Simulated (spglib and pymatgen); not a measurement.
# NaBrF$_{4}$: one structure

The cell below is in an arbitrary setting: basis, origin, orientation and order of atoms are not standard.

```cif
data_Br2F8Na2
_chemical_formula_sum 'Br2 F8 Na2'
_space_group_name_H-M_alt 'P 1'
_space_group_IT_number 1
_cell_length_a 5.68600
_cell_length_b 5.68600
_cell_length_c 6.54246
_cell_angle_alpha 64.244
_cell_angle_beta 64.244
_cell_angle_gamma 90.000
loop_
_space_group_symop_operation_xyz
  'x, y, z'
loop_
_atom_site_label
_atom_site_type_symbol
_atom_site_fract_x
_atom_site_fract_y
_atom_site_fract_z
_atom_site_occupancy
Br1 Br 0.28367 0.69976 0.54207 1
Br2 Br 0.78367 0.19976 0.54207 1
F1 F 0.74993 0.16602 0.27601 1
F2 F 0.24993 0.99956 0.27601 1
F3 F 0.81741 0.23350 0.80813 1
F4 F 0.98387 0.73350 0.80813 1
F5 F 0.31741 0.39996 0.80813 1
F6 F 0.58347 0.66602 0.27601 1
F7 F 0.08347 0.49956 0.27601 1
F8 F 0.48387 0.89996 0.80813 1
Na1 Na 0.03367 0.94976 0.04207 1
Na2 Na 0.53367 0.44976 0.04207 1
```

**Question.** What is the symmetry of this crystal? Give space group, standard cell and sites.

**Answer.** Tetragonal, point group 4/mmm, Pearson symbol tI24; the primitive cell holds 12 atoms. Sites, in one of the equivalent choices of origin:

Space group I4/mcm (No. 140); a = b = 5.686 Å, c = 10.323 Å, α = β = γ = 90.00°

```tsv
atom	site	symmetry	x	y	z
Na	4a	422	0.0000	0.0000	0.2500
Br	4d	m.mm	0.0000	0.5000	0.0000
F	16l	..m	0.3332	0.1668	0.1330
```

Coordinates from mp-1210052 of the Materials Project (computed, not measured). Worked out with spglib and pymatgen to 0.01 Å.
